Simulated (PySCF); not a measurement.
Gas-phase reaction: 2 InF + O → In2O + F2

Method: PySCF energies plus ideal-gas RRHO corrections (1 bar). † marks an energy on the PBE0/def2-TZVP geometry and frequencies. MP2 freezes the core. Open shells (unrestricted): O (multiplicity 3); the rest are closed-shell singlets. Spin-orbit splitting is ignored; it lowers the true energy and changes the entropy of O. In: scalar-relativistic def2 core potential, no spin-orbit coupling. MP2 isn't extrapolated to the basis-set limit.

r2SCAN/def2-TZVP† gives ΔH°(298 K) = 138 kJ.

Q: What do MP2/def2-SVP†, LDA/def2-TZVP†, PBE0/def2-QZVP† give?

A: MP2/def2-SVP†: 142 kJ; LDA/def2-TZVP†: 6 kJ; PBE0/def2-QZVP†: 158 kJ. For scale, ΔH°(298 K) is 138 kJ at this level, 146 kJ at ωB97M-V/def2-TZVP†, and runs from -142 to 423 kJ over the 18 levels computed.
